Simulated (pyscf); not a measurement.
Thermochemistry of product channels of `[CH3][O][CH]=[O]` + `[O]` [triplet] on the triplet surface, in kJ/mol, from CCSD(T)/def2-TZVPP + ΔMP2(QZVPP) energies (ideal gas, 1 atm, RRHO with modes under 100 cm⁻¹ raised to 100, one conformer, R ln 2 for rigid chiral ones). Single points on ωB97X-D3(BJ)/def2-SVP structures (PySCF, gas phase). Correlated levels are frozen-core, on RHF or UHF. ΔMP2 is the change of the MP2 total energy from the triple- to the quadruple-zeta basis.

```json
[
 {"products": "`[CH2]=[O]` + `[CH]=[O]` [doublet] + `[OH]` [doublet]", "ΔE": "___", "ΔH(298 K)": "+81.3", "ΔG(298 K)": "+26.1", "ΔG(1200 K)": "-140.3"},
 {"products": "`[CH3][O][C]=[O]` [doublet] + `[OH]` [doublet]", "ΔE": "___", "ΔH(298 K)": "-9.0", "ΔG(298 K)": "-18.7", "ΔG(1200 K)": "-49.6"}
]
```

**Question.** Some entries are withheld; supply them.

**Answer.** 
- `[CH2]=[O]` + `[CH]=[O]` [doublet] + `[OH]` [doublet], ΔE: +109.9
- `[CH3][O][C]=[O]` [doublet] + `[OH]` [doublet], ΔE: -0.1

The channel to H₂C=O + •HC=O + OH• turns favourable between 298 and 1200 K (ΔG from +26.1 kJ/mol to -140.3 kJ/mol).

These are energies of the channels, which say nothing of barriers. H₃C–O–CH=O lies 71.3 kJ/mol over its isomer H₃C–C(=O)–OH, and others may lie lower still (electronic energy, ωB97M-D3(BJ)). H₃C–O–C•=O lies 72.0 kJ/mol over its isomer •H₂C–C(=O)–OH, and others may lie lower still (electronic energy, ωB97M-D3(BJ)). The CCSD(T) − MP2 part came from the unnamed code, without density fitting, on the same reference. Left out: orbital degeneracy and the spin-orbit lowering of OH, O.
